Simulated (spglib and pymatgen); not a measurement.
PrSm₃ in I4/mmm

```cif
data_Pr2Sm6
_chemical_formula_sum 'Pr2 Sm6'
_space_group_name_H-M_alt 'I4/mmm'
_space_group_IT_number 139
_space_group_name_Hall '-I 4 2'
_cell_length_a 5.18678
_cell_length_b 5.18678
_cell_length_c 10.26126
_cell_angle_alpha 90.000
_cell_angle_beta 90.000
_cell_angle_gamma 90.000
loop_
_atom_site_label
_atom_site_type_symbol
_atom_site_symmetry_multiplicity
_atom_site_Wyckoff_symbol
_atom_site_fract_x
_atom_site_fract_y
_atom_site_fract_z
_atom_site_occupancy
Pr1 Pr 2 a 0.00000 0.00000 0.00000 1
Sm1 Sm 4 d 0.00000 0.50000 0.25000 1
Sm2 Sm 2 b 0.00000 0.00000 0.50000 1
```

**Question.** Do the factor-group analysis of the Γ-point phonons.

**Answer.** Point group 4/mmm, 4 atoms in the primitive cell, 12 modes. Γ = B1g + Eg + 3A2u + 3Eu. Acoustic: A2u + Eu. IR active: 2A2u + 2Eu. Raman active: B1g + Eg. Silent: none. (Labels as in phonopy's character tables, standard setting.)

Structure: Materials Project mp-975812, relaxed with DFT. Analysis: spglib and pymatgen, 0.01 Å.
